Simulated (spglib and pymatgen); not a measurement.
Film: Ag5P(S2Cl)2, Amm2 (No. 38), a = 7.4875 Å, b = 11.2440 Å, c = 6.3335 Å, α = β = γ = 90.00°.

Substrate: ZnO, P6₃mc (No. 186), a = b = 3.2373 Å, c = 5.2221 Å, α = β = 90.00°, γ = 120.00°; face (110).

**Question.** Find a small coincidence cell for low-index faces of Ag5P(S2Cl)2 on ZnO (110), and its misfit.

**Answer.** This is not unique; one that fits is lattice matching after Zur and McGill, cells up to 250 Å², about 3 % in length and 1 % in angle, strain as put on the film; geometry alone, chemistry at the interface ignored.

```tsv
film face	film meshes	substrate meshes	area (Å²)	side 1 (Å)	side 2 (Å)	angle (°)	strain 1 (%)	strain 2 (%)
(100)	5	6	175.7	11.21	16.64	70.3	-0.3	-1.0
(010)	none	–	–	–	–	–	–	–
(001)	none	–	–	–	–	–	–	–
(110)	none	–	–	–	–	–	–	–
```

ZnO: Structure: Materials Project mp-2133, relaxed with DFT.

Structure: Materials Project mp-559847, relaxed with DFT. By spglib and pymatgen, symprec 0.01 Å.
